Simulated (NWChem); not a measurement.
|  | SMILES | formula | geometry optimised at |
|---|---|---|---|
| A | OC[Si@H](O)F | CH5FO2Si | PBE0/def2-SVP |
| B | N[Si@@H]([SiH3])O | Si2NH7O | PBE0/def2-SVP |
| C | O1[SiH2]OC1=C=C | C3H4O2Si | PBE0/def2-SVP |
| D | [SiH3][Si]S | Si2H4S, singlet | PBE0/def2-SVP |

**Question.** Rank by solvation free energy in water, lowest first, as NWChem gives it at M06-2X/def2-SVP with SMD on gas-phase geometries. Flexible species stand in one conformer each, which need not be the lowest.

**Answer.** A (-8.7 kcal/mol), B (-4.4 kcal/mol), C (-3.3 kcal/mol), D (-0.2 kcal/mol)
